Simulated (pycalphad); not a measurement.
All values are pycalphad results on the COST 507 light-alloy database (1999) (1 atm), not direct measurements. The database dates from 1999; later assessments differ in places, in temperatures and in the compounds included. Amounts are mole fractions of atoms.

Give the equilibrium state of Mg-19.5Cu-6.1Zn (at.%) at 750 K.

liquid, fraction 0.883, with 17.7 Cu, 6.9 Zn at.%; CUMG2, fraction 0.117, with 33.3 Cu, no Zn at.%.

Give the equilibrium state of Mg-19.5Cu-6.1Zn (at.%) at 600 K.


```
T = 600.00 K, P = 101325 Pa, N = 1 mol of atoms
G = -30011 J/mol, H = 1183 J/mol, S = 51.99 J/(mol K)  (SER reference)
chemical potentials (J/mol): Mg -22674, Cu -50339, Zn -54514
phase             fraction      x(Mg)      x(Cu)      x(Zn)
HCP_A3              0.4142     0.9970   5.73e-05     0.0030
CUMG2               0.4063     0.6667     0.3333       none
LAVES_C15           0.1795     0.3352     0.3317     0.3331
```

Database names, with the compositions (at.%) that they take in these runs: CUMG2: Mg 67 Cu 33; LAVES_C15: Zn 32-36 Mg 33 Cu 30-34. HCP_A3 is hcp. An entry "none" or "no" means that the model of the phase leaves that element out.
